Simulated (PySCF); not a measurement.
Gas-phase reaction: 6 BCl2NH2 → 3 BCl3.NH3 + B3N3Cl3H3

Computed with PySCF (xtb for GFN2) and rigid-rotor harmonic-oscillator thermochemistry at 1 bar. † marks an energy on the PBE0/def2-TZVP geometry and frequencies; other levels use their own. MP2 and CCSD(T) freeze the core. All species are closed-shell singlets. Adducts (BCl3.NH3) have no counterpoise correction, and HF, PBE, BLYP, B3LYP and PBE0 lack dispersion. BCl2NH2, BCl3.NH3: computed as isolated molecules; such fragments, hydroxides, amides, oligomers or adducts are transient or little studied in the gas. MP2 isn't extrapolated to the basis-set limit. CCSD(T) isn't extrapolated to the basis-set limit.

```json
[
 {"level": "BLYP/def2-TZVP†", "ΔH°(298 K), kJ": "-45"},
 {"level": "CCSD(T)/def2-SVP†", "ΔH°(298 K), kJ": "-196"},
 {"level": "GFN2-xTB", "ΔH°(298 K), kJ": "(withheld)"},
 {"level": "MP2/def2-TZVPP†", "ΔH°(298 K), kJ": "(withheld)"},
 {"level": "ωB97X-V/def2-TZVP†", "ΔH°(298 K), kJ": "-181"}
]
```

Q: Fill in the missing entries.

A: 
- GFN2-xTB, ΔH°(298 K), kJ: -86
- MP2/def2-TZVPP†, ΔH°(298 K), kJ: -201
